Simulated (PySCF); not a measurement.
Gas-phase reaction: SnH₂ + C₄H₈ (cis-2-butene) + 2 H ⇌ Sn(CH₃)₄

Computed with PySCF (xtb for GFN2) and rigid-rotor harmonic-oscillator thermochemistry at 1 bar. † marks an energy on the PBE0/def2-TZVP geometry and frequencies; other levels use their own. CCSD(T) freezes the core. Open shells (unrestricted): H (multiplicity 2); the rest are closed-shell singlets. GFN2 has no spin-polarisation term. B3LYP is the form with VWN-RPA correlation. Sn: scalar-relativistic def2 core potential, no spin-orbit coupling. SnH₂: computed as isolated molecules; such fragments, hydroxides, amides, oligomers or adducts are transient or little studied in the gas. CCSD(T) isn't extrapolated to the basis-set limit.

B3LYP/def2-TZVP† gives ΔH°(298 K) = -637 kJ.

Q: What do CCSD(T)/def2-SVP†, PBE0/def2-TZVP, GFN2-xTB give?

A: CCSD(T)/def2-SVP†: -616 kJ; PBE0/def2-TZVP: -659 kJ; GFN2-xTB: -434 kJ. For scale, ΔH°(298 K) is -637 kJ at this level, -678 kJ at ωB97M-V/def2-TZVP†, and runs from -723 to -434 kJ over the 16 levels computed.
